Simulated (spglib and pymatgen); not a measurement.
# Eu(SiAu)2 structure problem

A powder of Eu(SiAu)2 is tetragonal.

Simulated powder pattern, Cu Kα1, λ = 1.54056 Å (kinematic, ideal powder, no thermal factors, no anomalous dispersion; the 18 strongest lines at most, above 1 %, up to 2θ = 90°):

```tsv
2θ (°)	I/Imax (%)
17.48	22
22.19	11
28.96	8.3
33.54	12
34.03	100
35.39	18
41.41	35
45.27	8.4
46.36	12
49.55	4.6
54.30	5.8
55.59	20
60.01	12
62.67	16
70.81	24
71.63	9.4
79.04	5.4
89.39	8.2
```

**Question.** Assign Miller indices and find the cell.

**Answer.** Centring I, a = 4.357 Å, b = 4.357 Å, c = 10.136 Å, α = 90.00°, β = 90.00°, γ = 90.00°. Lines: 17.48° (002), 22.19° (101), 28.96° (110), 33.54° (103), 34.03° (112), 35.39° (004), 41.41° (200), 45.27° (202), 46.36° (114), 49.55° (105), 54.30° (213), 55.59° (204), 60.01° (220), 62.67° (116), 70.81° (312), 71.63° (224), 79.04° (314), 89.39° (208). The structure behind the pattern has space group I4/mmm (No. 139); the lines alone need not fix it.

Coordinates from mp-21229 of the Materials Project (computed, not measured). Worked out with spglib and pymatgen to 0.01 Å.
